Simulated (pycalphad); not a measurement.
Source of the numbers: pycalphad with the COST 507 light-alloy database (1999); pressure 1 atm. No gas phase is included, though pure Mg would boil below 1377 °C. These are 1990s assessments: newer ones move some temperatures and phases. Kinetics are ignored, which matters at the lower temperatures.

**Y-3.028Mg (wt.%): equilibrium cooling sequence**

```tsv
T (°C)	phases above	phases below
1341.5	bcc + liquid	bcc
1333.3	bcc	bcc + hcp
1228.4	bcc + hcp	hcp
653.7	hcp	hcp + MGY_GAMMA
```

Changes were sought between steps of 40 K, so a narrower field can be missed. At the top of the range, 1377 °C, the alloy is not yet fully liquid: it holds bcc + liquid.

Database names, with the compositions (at.%) that they take in these runs: MGY_GAMMA: Y 50 Mg 50.
